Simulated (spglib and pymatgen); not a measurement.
La3(P3Pd10)2: a form to analyse

Space group Fm-3m (No. 225); a = 12.3430 Å, b = 12.3430 Å, c = 12.3430 Å, α = 90.00°, β = 90.00°, γ = 90.00°

```csv
atom,site,symmetry,x,y,z
La,8c,-43m,0.2500,0.2500,0.2500
La,4a,m-3m,0.0000,0.0000,0.0000
P,24e,4m.m,0.0000,0.0000,0.2635
Pd,32f,.3m,0.3862,0.3862,0.3862
Pd,48h,m.m2,0.0000,0.1736,0.1736
```

Primitive lattice vectors (Å):
```
0.0000  6.1715  6.1715
6.1715  0.0000  6.1715
6.1715  6.1715  0.0000
```

Task: Give the reciprocal lattice vectors (with 2π) and the volume of the Brillouin zone.

Result: rows in 1/Å:
```
-0.5090   0.5090   0.5090
 0.5090  -0.5090   0.5090
 0.5090   0.5090  -0.5090
```

Zone volume 0.5276 Å⁻³.

Task: How many irreducible k-points remain of a Γ-centred 3×3×3 mesh, with time reversal?

Result: 4 of 27.

Task: Which high-symmetry points and path would a band plot use?

Result: This is not unique; one that fits is the path of Hinuma et al. (seekpath, lattice type cF2): Γ–X, X–U, K–Γ, Γ–L, L–W, W–X.

```
point      k1      k2      k3
-----  ------  ------  ------
Γ      0.0000  0.0000  0.0000
X      0.5000  0.0000  0.5000
U      0.6250  0.2500  0.6250
K      0.3750  0.3750  0.7500
L      0.5000  0.5000  0.5000
W      0.5000  0.2500  0.7500
```

Structure: Materials Project mp-1211429, relaxed with DFT. Analysis: spglib and pymatgen, 0.01 Å.
